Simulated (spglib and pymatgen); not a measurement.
**ZrNi$_{2}$: one structure**

A powder of ZrNi2 is cubic.

Simulated powder pattern, Co Kα, λ = 1.79026 Å (kinematic, ideal powder, no thermal factors, no anomalous dispersion; the 18 strongest lines at most, above 1 %, up to 2θ = 90°):

```csv
2θ (°),I/Imax (%)
42.97,41
50.87,100
53.31,29
62.40,1.0
78.76,14
84.59,31
```

**Question.** Assign Miller indices and find the cell.

**Answer.** With 1/d² = (h² + k² + l²)/a², the values of sin²θ stand in the ratios 8 : 11 : 12 : 16 : 24 : 27. Centring F, a = 6.9119 Å, b = 6.9119 Å, c = 6.9119 Å, α = 90.00°, β = 90.00°, γ = 90.00°. Lines: 42.97° (220), 50.87° (311), 53.31° (222), 62.40° (400), 78.76° (422), 84.59° (511)+(333). The structure behind the pattern has space group Fd-3m, origin choice 1 (No. 227); the lines alone need not fix it.

Structure: Materials Project mp-2250, relaxed with DFT. Analysis: spglib and pymatgen, 0.01 Å.
